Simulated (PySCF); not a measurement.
Cl₂F₂HMoN, SMILES [NH]=[Mo]([F])([F])([Cl])[Cl], multiplicity 1.

Geometry optimised at B3LYP-D3(BJ)/def2-SVP. The multiplicity is an assumed one; other spin states were not compared. The def2 effective core potentials stand for the cores of Mo; spin–orbit coupling is left out.

Method: PBE/def2-TZVP in PySCF.

Symmetry labels are those of the subgroup C2v that the program uses (full group C2v).

Computed valence orbital energies around the gap with their symmetry:
```tsv
orbital	symmetry	energy (eV)
HOMO−7	A1	-10.43
HOMO−6	B2	-10.19
HOMO−5	B1	-8.76
HOMO−4	B2	-8.74
HOMO−3	A1	-8.29
HOMO−2	B1	-8.14
HOMO−1	A2	-7.95
HOMO	B2	-7.89
LUMO	A2	-5.37
LUMO+1	B2	-3.93
LUMO+2	B1	-3.47
LUMO+3	A1	-3.27
```
